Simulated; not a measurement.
A run for the program: R-r2SCAN/def2-TZVPP on disilene (SMILES [SiH2]=[SiH2]).

Input for the program:
```yaml
crystal:
  periodic: [false, false, false]
  atoms:
    - {symbol: Si, position_ang: [1.05522231, -0.00180867, 0.22745664]}
    - {symbol: Si, position_ang: [-1.05522248, 0.00185089, -0.22745560]}
    - {symbol: H, position_ang: [1.83703457, 1.23819190, 0.03598538]}
    - {symbol: H, position_ang: [1.84885353, -1.22025795, -0.03905088]}
    - {symbol: H, position_ang: [-1.84894725, 1.22023597, 0.03906268]}
    - {symbol: H, position_ang: [-1.83694068, -1.23821215, -0.03599820]}
basis:
  gaussian:
    orbitals: def2-TZVPP
hamiltonian:
  xc: {name: r2SCAN}
scf: {lower_state_search: off}
```

Task: Predict the final total energy.

Result: -581.2767 hartree.
